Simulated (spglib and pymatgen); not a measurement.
**Ho₆InCo₂ in Immm**

```cif
data_Co8Ho24In4
_chemical_formula_sum 'Ho24 In4 Co8'
_space_group_name_H-M_alt 'Immm'
_space_group_IT_number 71
_space_group_name_Hall '-I 2 2'
_cell_length_a 9.39793
_cell_length_b 9.57216
_cell_length_c 9.88780
_cell_angle_alpha 90.000
_cell_angle_beta 90.000
_cell_angle_gamma 90.000
loop_
_atom_site_label
_atom_site_type_symbol
_atom_site_symmetry_multiplicity
_atom_site_Wyckoff_symbol
_atom_site_fract_x
_atom_site_fract_y
_atom_site_fract_z
_atom_site_occupancy
Ho1 Ho 8 m 0.19975 0.00000 0.31573 1
Ho2 Ho 8 n 0.21021 0.18648 0.00000 1
Ho3 Ho 8 l 0.00000 0.28669 0.27132 1
In1 In 2 d 0.00000 0.50000 0.00000 1
In2 In 2 b 0.50000 0.00000 0.00000 1
Co1 Co 4 i 0.00000 0.00000 0.11004 1
Co2 Co 4 h 0.00000 0.11724 0.50000 1
```

Task: What layers does a cut along (010) meet, and what is the surface unit cell?

Result: Surface mesh 9.398 Å × 9.888 Å, angle 90.0°, area 92.92 Å². The stacking repeats (up to a lateral shift) every 4.786 Å. Layers (atoms within 0.1 Å grouped), per mesh:

```
layer  height (Å)        atoms  gap to next (Å)
-----  ----------  -----------  ---------------
1            0.00           Co             0.66
2            0.66          Ho2             0.26
3            0.92          Ho2             0.70
4            1.62          Ho2             0.26
5            1.88          Ho2             0.66
6            2.54           Co             1.12
7            3.66  Co2 Ho4 In2             1.12
```

Structure: Materials Project mp-1212180, relaxed with DFT. (spglib and pymatgen; tolerance 0.01 Å.)
